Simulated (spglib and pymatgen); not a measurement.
```cif
data_As4Eu4Pt4
_chemical_formula_sum 'Eu4 As4 Pt4'
_space_group_name_H-M_alt 'I41md'
_space_group_IT_number 109
_space_group_name_Hall 'I 4bw -2'
_cell_length_a 4.23163
_cell_length_b 4.23163
_cell_length_c 14.94641
_cell_angle_alpha 90.000
_cell_angle_beta 90.000
_cell_angle_gamma 90.000
loop_
_atom_site_label
_atom_site_type_symbol
_atom_site_symmetry_multiplicity
_atom_site_Wyckoff_symbol
_atom_site_fract_x
_atom_site_fract_y
_atom_site_fract_z
_atom_site_occupancy
Eu1 Eu 4 a 0.00000 0.00000 0.24954 1
As1 As 4 a 0.00000 0.00000 0.83151 1
Pt1 Pt 4 a 0.00000 0.00000 0.66603 1
```

Task: How many optical modes are there at Γ, of which symmetry, and which show in IR and Raman spectra?

Result: Point group 4mm, 6 atoms in the primitive cell, 18 modes. Γ = 3A1 + 3B1 + 6E. Acoustic: A1 + E. IR active: 2A1 + 5E. Raman active: 2A1 + 3B1 + 5E. Silent: none. (Labels as in phonopy's character tables, standard setting.)

Task: Can this crystal be polar, piezoelectric or chiral, and how many independent tensor components has it?

Result: 
* **Point group**: 4mm
* **Centre of inversion**: no
* **Chiral (Sohncke) group**: no
* **Spontaneous polarisation**: allowed, components z
* **Dielectric tensor**: 2 independent; non-zero ε11, ε22, ε33
* **Piezoelectric tensor**: 3 independent; non-zero d15, d24, d31, d32, d33
* **Elastic tensor**: 6 independent; non-zero C11, C12, C13, C22, C23, C33, C44, C55, C66

(Cartesian frame: a along x, b in the xy plane; Voigt indices.)

The structure is the DFT-relaxed one (GGA, GGA+U or r2SCAN) of Materials Project entry mp-20732. Worked out with spglib and pymatgen to 0.01 Å.
